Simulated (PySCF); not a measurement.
GeH8N2Si.

```xyz
12

Si     1.6722     0.2655    -0.3582
N      2.8011     0.4608     0.9378
N      0.2413    -0.5126     0.2403
Ge    -1.5317    -0.1374    -0.1109
H      2.4429    -0.5074    -1.3812
H      1.1591     1.5113    -1.0097
H      2.5809     1.0247     1.7528
H      3.7990     0.4441     0.7539
H      0.3941    -1.3555     0.7913
H     -2.3441    -0.3645     1.1836
H     -2.1139    -1.0443    -1.2222
H     -1.6105     1.3348    -0.5522
```
Charge 0, spin multiplicity 1.

Coordinates come from a B3LYP-D3(BJ)/def2-SVP optimisation. The structure was generated by enumeration, and PubChem lists no compound with its InChIKey, so it may never have been made. One conformer was computed; it need not be the lowest.

The numbers are results of PBE0/pcSseg-1 (PySCF), not measurements. Non-relativistic, no solvent.

### Question
Give the absolute GIAO shielding of each atom: isotropic value and principal components (ppm). (The exact figures need the calculation; the answer reports its results.)

### Answer

```
atom  σ(iso)     σ11     σ22     σ33   span
----  ------  ------  ------  ------  -----
Si1    385.5   342.4   379.6   434.6   92.3
N2     240.5   201.5   255.6   264.4   62.9
N3     250.4   213.0   248.1   290.0   77.0
Ge4   1474.1  1349.0  1423.3  1649.9  300.9
H5      26.5    22.6    25.0    31.9    9.3
H6      26.4    22.3    26.4    30.6    8.4
H7      30.9    23.8    27.7    41.1   17.3
H8      30.7    23.9    25.9    42.2   18.3
H9      31.7    21.8    29.8    43.4   21.6
H10     26.4    19.8    22.2    37.3   17.5
H11     26.4    19.6    21.9    37.7   18.1
H12     26.6    20.4    23.0    36.3   15.9
```
